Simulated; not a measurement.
One thermal frame of Li2O (antifluorite type), a model cell with F and charge-balancing vacancies on random sites, cell Li62O30F2, with the crystal as the starting point [in the run: it stayed crystalline; mean temperature 711 K (target 700 K); density 1.83 g/cm³, volume +9 % from the start crystal's], 700 K, computed (plane waves, PAW) at several levels on the same positions and k-sampling (Γ only); no spin polarisation or spin-orbit coupling.

Warnings of the HSE06 run: stress exchange threshold loose, stress scf threshold loose. 

The frame comes from MD with PBE. The base level is PBE (cutoff 420 eV), whose static pressure on this k-sampling is -1.7 GPa. On the run's last frame a denser k-mesh moved the forces by 0.003 eV/Å rms, the static pressure by -0.02 GPa and the free energy by -2 meV/atom, which is about how far such values are converged. That check is the base level's; hybrids converge more slowly with the size of the cell. Differences between levels on one k-sampling err less than the absolute values. Cutoffs of the other levels: 500 eV for r2SCAN, the files' default (420 eV for most) otherwise. Volume per atom 9.18 Å³.

```csv
level,static pressure less the base's (GPa),rms force change from the base (eV/Å),gap at the supercell's Γ (eV),cost
PBE,0,0,3.53,(base)
r2SCAN,(withheld),(withheld),(withheld),(not compared)
HSE06,(withheld),(withheld),(withheld),(not compared)
```

**Question.** Complete the blanks.

**Answer.** 
- r2SCAN, static pressure less the base's (GPa): -2.4
- r2SCAN, rms force change from the base (eV/Å): 0.03
- r2SCAN, gap at the supercell's Γ (eV): 4.08
- HSE06, static pressure less the base's (GPa): -2.7
- HSE06, rms force change from the base (eV/Å): 0.03
- HSE06, gap at the supercell's Γ (eV): 5.03

The program is a first-principles code.
